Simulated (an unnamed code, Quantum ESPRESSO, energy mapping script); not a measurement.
## VBr2O: energy mapping under PBE+U (-1.6 eV), QE, GBRV

Aim: the exchange couplings of VBr2O from the energies of a few collinear orders, and the ordering temperature that they give.

Main program and level: Quantum ESPRESSO 7.5; PBE with U = -1.6 eV on V d; plane waves, collinear spin, no spin–orbit coupling.

### Step 1. The starting structure

It takes space group P-1 (No. 2, triclinic). The conventional cell has a = 3.604 Å, b = 3.667 Å, c = 7.033 Å, α = 75.12°, β = 75.70°, γ = 89.98°. V has 2 O at 1.80 Å and 4 Br at 2.55 Å nearest. Nearest to Br lie 2 V at 2.55 Å. Nearest to O lie 2 V at 1.80 Å. Farther neighbours and most contacts between anions are not listed.

The cell comes from a database of computed structures, and need not be the one that the compound takes in experiment.

A negative U is typed here on purpose; it favours fractional filling, the reverse of what U is for. These runs use Quantum ESPRESSO.

### Step 2. Parallel start in cell A (8 atoms)

The parallel order is the zero of energy for this cell and mesh.

The potential files are GBRV's for PBE; pw.x takes the functional from them.

The input, pw.in:

```
&control
  calculation = 'scf'
  prefix = 'pw'
  outdir = './tmp/'
  pseudo_dir = './pseudo/'
  verbosity = 'low'
/
&system
  ibrav = 0
  nat = 8
  ntyp = 3
  ecutwfc = 45
  ecutrho = 360
  nbnd = 48
  occupations = 'smearing'
  smearing = 'fd'
  degauss = 0.00367493
  nspin = 2
  starting_magnetization(1) = 0.1538
/
&electrons
  conv_thr = 2.0e-08
  electron_maxstep = 50
  mixing_beta = 0.3
  mixing_mode = 'plain'
/
ATOMIC_SPECIES
  V 50.9415 V.upf
  Br 79.9040 Br.upf
  O 15.9990 O.upf
CELL_PARAMETERS angstrom
  -3.60296176 3.66722019 0.00000000
  3.60490368 3.66722019 0.00000000
  -1.73639396 1.86188095 -6.57120626
ATOMIC_POSITIONS crystal
  V 0.00000000 0.00000000 0.00000000
  V 0.50000000 0.50000000 0.00000000
  Br 0.88333268 0.75331010 0.73067338
  Br 0.38333269 0.25331011 0.73067338
  Br 0.61666732 0.74668990 0.26932662
  Br 0.11666731 0.24668989 0.26932662
  O 0.75000000 0.25000000 0.00000000
  O 0.25000000 0.75000000 0.00000000
K_POINTS automatic
  5 4 3 0 0 0
HUBBARD {ortho-atomic}
U V-3d -1.6
```

Command:

```bash
> OMP_NUM_THREADS=1 mpirun -n 4 pw.x -nk 4 -in pw.in > pw.out
```

Output:

```text
Program PWSCF v.7.5 starts

     Parallel version (MPI & OpenMP), running on       4 processor cores
     Number of MPI processes:                 4
     Threads/MPI process:                     1

     MPI processes distributed on     1 nodes
     18006 MiB available memory on the printing compute node when the environment starts

 %%%%%%%%%%%%%%%%%%%%%%%%%%%%%%%%%%%%%%%%%%%%%%%%%%%%%%%%%%%%%%%%%%%%%%%%%%%%%%
     Error in routine card_hubbard (2):
     Unknown case for lda_plus_u_kind...
 %%%%%%%%%%%%%%%%%%%%%%%%%%%%%%%%%%%%%%%%%%%%%%%%%%%%%%%%%%%%%%%%%%%%%%%%%%%%%%

     stopping ...
--------------------------------------------------------------------------
MPI_ABORT was invoked on rank 0 in communicator MPI_COMM_WORLD
  Errorcode: 1

NOTE: invoking MPI_ABORT causes Open MPI to kill all MPI processes.
You may or may not see output from other processes, depending on
exactly when Open MPI kills them.
--------------------------------------------------------------------------
--------------------------------------------------------------------------

"abort". This may have caused other processes in the application to be
terminated by signals sent by prterun (as reported here).
--------------------------------------------------------------------------
```

It took 0.49 s on 4 MPI ranks of Arm Neoverse V1, shared host; peak memory 0.22 GiB.

The run ended with an error.

The program's message: “Error in routine card_hubbard (2): Unknown case for lda_plus_u_kind...”

The fault put into the input: a negative U.

### Step 3. Run 2 (parallel; cell B, 8 atoms)

The parallel order again, as the reference for this cell.

The input, pw.in:

```
&control
  calculation = 'scf'
  prefix = 'pw'
  outdir = './tmp/'
  pseudo_dir = './pseudo/'
  verbosity = 'low'
/
&system
  ibrav = 0
  nat = 8
  ntyp = 3
  ecutwfc = 45
  ecutrho = 360
  nbnd = 48
  occupations = 'smearing'
  smearing = 'fd'
  degauss = 0.00367493
  nspin = 2
  starting_magnetization(1) = 0.1538
/
&electrons
  conv_thr = 2.0e-08
  electron_maxstep = 50
  mixing_beta = 0.3
  mixing_mode = 'plain'
/
ATOMIC_SPECIES
  V 50.9415 V.upf
  Br 79.9040 Br.upf
  O 15.9990 O.upf
CELL_PARAMETERS angstrom
  -3.60393272 0.00000000 0.00000000
  1.73639396 -1.86188095 6.57120626
  0.00194192 7.33444038 0.00000000
ATOMIC_POSITIONS crystal
  V 0.00000000 0.00000000 0.00000000
  V 0.00000000 0.00000000 0.50000000
  Br 0.13002258 0.26932662 0.31832140
  Br 0.13002258 0.26932662 0.81832140
  Br 0.86997742 0.73067338 0.68167860
  Br 0.86997742 0.73067338 0.18167860
  O 0.50000000 0.00000000 0.00000000
  O 0.50000000 0.00000000 0.50000000
K_POINTS automatic
  6 3 3 0 0 0
HUBBARD {ortho-atomic}
U V-3d -1.6
```

Output:

```text
[banner, memory and clock lines left out]
Program PWSCF v.7.5 starts

 %%%%%%%%%%%%%%%%%%%%%%%%%%%%%%%%%%%%%%%%%%%%%%%%%%%%%%%%%%%%%%%%%%%%%%%%%%%%%%
     Error in routine card_hubbard (2):
     Unknown case for lda_plus_u_kind...
 %%%%%%%%%%%%%%%%%%%%%%%%%%%%%%%%%%%%%%%%%%%%%%%%%%%%%%%%%%%%%%%%%%%%%%%%%%%%%%

     stopping ...
MPI_ABORT was invoked on rank 3 in communicator MPI_COMM_WORLD
  Errorcode: 1

NOTE: invoking MPI_ABORT causes Open MPI to kill all MPI processes.
You may or may not see output from other processes, depending on
exactly when Open MPI kills them.

"abort". This may have caused other processes in the application to be
terminated by signals sent by prterun (as reported here).
```

Wall time 0.49 s (4 MPI ranks); peak memory 0.22 GiB.

The run ended with an error.

The program's message: “Error in routine card_hubbard (2): Unknown case for lda_plus_u_kind...”

The fault put into the input: a negative U.

### Step 4. Order 3: parallel, cell C of 8 atoms

A new cell needs its own zero of energy.

The input, pw.in:

```
&control
  calculation = 'scf'
  prefix = 'pw'
  outdir = './tmp/'
  pseudo_dir = './pseudo/'
  verbosity = 'low'
/
&system
  ibrav = 0
  nat = 8
  ntyp = 3
  ecutwfc = 45
  ecutrho = 360
  nbnd = 48
  occupations = 'smearing'
  smearing = 'fd'
  degauss = 0.00367493
  nspin = 2
  starting_magnetization(1) = 0.1538
/
&electrons
  conv_thr = 2.0e-08
  electron_maxstep = 50
  mixing_beta = 0.3
  mixing_mode = 'plain'
/
ATOMIC_SPECIES
  V 50.9415 V.upf
  Br 79.9040 Br.upf
  O 15.9990 O.upf
CELL_PARAMETERS angstrom
  0.00097096 3.66722019 0.00000000
  1.86656780 -1.80533924 -6.57120626
  -7.20786545 0.00000000 0.00000000
ATOMIC_POSITIONS crystal
  V 0.00000000 0.00000000 0.50000000
  V 0.00000000 0.00000000 0.00000000
  Br 0.36731617 0.73067338 0.93034798
  Br 0.36731617 0.73067338 0.43034798
  Br 0.63268383 0.26932662 0.06965202
  Br 0.63268383 0.26932662 0.56965202
  O 0.00000000 0.00000000 0.25000000
  O 0.00000000 0.00000000 0.75000000
K_POINTS automatic
  6 3 3 0 0 0
HUBBARD {ortho-atomic}
U V-3d -1.6
```

Output:

```text
[banner, memory and clock lines left out]
Program PWSCF v.7.5 starts

 %%%%%%%%%%%%%%%%%%%%%%%%%%%%%%%%%%%%%%%%%%%%%%%%%%%%%%%%%%%%%%%%%%%%%%%%%%%%%%
     Error in routine card_hubbard (2):
     Unknown case for lda_plus_u_kind...
 %%%%%%%%%%%%%%%%%%%%%%%%%%%%%%%%%%%%%%%%%%%%%%%%%%%%%%%%%%%%%%%%%%%%%%%%%%%%%%

     stopping ...
MPI_ABORT was invoked on rank 0 in communicator MPI_COMM_WORLD
  Errorcode: 1

NOTE: invoking MPI_ABORT causes Open MPI to kill all MPI processes.
You may or may not see output from other processes, depending on
exactly when Open MPI kills them.

"abort". This may have caused other processes in the application to be
terminated by signals sent by prterun (as reported here).
```

Wall time 0.49 s (4 MPI ranks); peak memory 0.22 GiB.

The run ended with an error.

The program's message: “Error in routine card_hubbard (2): Unknown case for lda_plus_u_kind...”

The fault put into the input: a negative U.

### Step 5. Run 4 (parallel; cell D, 8 atoms)

A new cell needs its own zero of energy.

The input, pw.in:

```
&control
  calculation = 'scf'
  prefix = 'pw'
  outdir = './tmp/'
  pseudo_dir = './pseudo/'
  verbosity = 'low'
/
&system
  ibrav = 0
  nat = 8
  ntyp = 3
  ecutwfc = 45
  ecutrho = 360
  nbnd = 48
  occupations = 'smearing'
  smearing = 'fd'
  degauss = 0.00367493
  nspin = 2
  starting_magnetization(1) = 0.1538
/
&electrons
  conv_thr = 2.0e-08
  electron_maxstep = 50
  mixing_beta = 0.3
  mixing_mode = 'plain'
/
ATOMIC_SPECIES
  V 50.9415 V.upf
  Br 79.9040 Br.upf
  O 15.9990 O.upf
CELL_PARAMETERS angstrom
  -3.60393272 0.00000000 0.00000000
  -0.00097096 -3.66722019 0.00000000
  -0.13017384 -0.05654172 13.14241251
ATOMIC_POSITIONS crystal
  V 0.50000000 0.50000000 0.50000000
  V 0.00000000 0.00000000 0.00000000
  Br 0.49535927 0.99802052 0.63466331
  Br 0.99535927 0.49802052 0.13466331
  Br 0.00464073 0.50197948 0.86533669
  Br 0.50464073 0.00197948 0.36533669
  O 0.00000000 0.50000000 0.50000000
  O 0.50000000 0.00000000 0.00000000
K_POINTS automatic
  6 6 2 0 0 0
HUBBARD {ortho-atomic}
U V-3d -1.6
```

Output:

```text
[banner, memory and clock lines left out]
Program PWSCF v.7.5 starts

 %%%%%%%%%%%%%%%%%%%%%%%%%%%%%%%%%%%%%%%%%%%%%%%%%%%%%%%%%%%%%%%%%%%%%%%%%%%%%%
     Error in routine card_hubbard (2):
     Unknown case for lda_plus_u_kind...
 %%%%%%%%%%%%%%%%%%%%%%%%%%%%%%%%%%%%%%%%%%%%%%%%%%%%%%%%%%%%%%%%%%%%%%%%%%%%%%

     stopping ...
MPI_ABORT was invoked on rank 2 in communicator MPI_COMM_WORLD
  Errorcode: 1

NOTE: invoking MPI_ABORT causes Open MPI to kill all MPI processes.
You may or may not see output from other processes, depending on
exactly when Open MPI kills them.

"abort". This may have caused other processes in the application to be
terminated by signals sent by prterun (as reported here).
```

It took 0.49 s on 4 MPI ranks; peak memory 0.22 GiB.

The run ended with an error.

The program's message: “Error in routine card_hubbard (2): Unknown case for lda_plus_u_kind...”

The fault put into the input: a negative U.

### Step 6. Mapping onto a Heisenberg model

Each energy difference is a sum of couplings weighted by the pairs that the order reverses. A few near shells are fitted to the differences by least squares. Energies are those extrapolated to zero occupation width, not the free energies F.

No pair of orders in one cell converged with its signs kept, so no coupling can be fitted.

### Step 7. Results

```
couplings : not obtained
```

In words: The program refused these inputs, so nothing was computed. The fault in the inputs: a negative U.

9 further runs of the session are left out of this account and of its counts and ranges: runs hit by known faults of a program or its files, repeats, responses too ill-conditioned to give a U, cells squeezed past sense, harmless faults, or fits whose shells could not be counted again from the structure.

[Logs and program files are shortened in this print: banners, set-up blocks, solver, clock and traceback lines can be left out without a mark of their own.]

[Logs are printed without paths, hosts, clocks, repeated set-up lines and the standing remarks that a program may print on its own settings, such as how far it seeks lower states.]

[Hosts, paths, dates, database ids (printed as entryN), source tags and the programs' standing remarks are cut or masked in the printed files.]

[Where a cell is said to come from a database of computed structures, the database is the Materials Project.]
